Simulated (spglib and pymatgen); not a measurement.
**NdAsO$_{4}$ in I4₁/amd**

Space group I4₁/amd, origin choice 1 (No. 141); a = 7.290 Å, b = 7.290 Å, c = 6.469 Å, α = 90.00°, β = 90.00°, γ = 90.00°

```
atom  site  symmetry       x       y       z
----  ----  --------  ------  ------  ------
Nd      4a      -4m2  0.0000  0.0000  0.0000
As      4b      -4m2  0.0000  0.0000  0.5000
O      16h       .m.  0.3215  0.0000  0.0817
```

In the conventional cell, repeated periodically, the Nd atom at (0.0000, 0.0000, 0.0000) of the first cell is removed; no atom relaxes.

Question: Which space group has the crystal after this change?

Answer: Tetragonal, point group -42m (order 8, from 16), Pearson symbol tP23. Sites in one of the equivalent settings:

Space group P-4m2 (No. 115); a = 7.2903 Å, b = 7.2903 Å, c = 6.4693 Å, α = 90.00°, β = 90.00°, γ = 90.00°

```csv
atom,site,symmetry,x,y,z
Nd,2g,2mm.,0.0000,0.5000,0.2500
As,1d,-4m2,0.0000,0.0000,0.5000
As,2g,2mm.,0.5000,0.0000,0.2500
O,4k,.m.,0.3215,0.5000,0.1683
O,4k,.m.,0.5000,0.1785,0.4183
O,4j,.m.,0.0000,0.1785,0.3317
O,4j,.m.,0.3215,0.0000,0.0817
Nd,1c,-4m2,0.5000,0.5000,0.5000
As,1b,-4m2,0.5000,0.5000,0.0000
```

Coordinates from mp-755357 of the Materials Project (computed, not measured). Analysis: spglib and pymatgen, 0.01 Å.
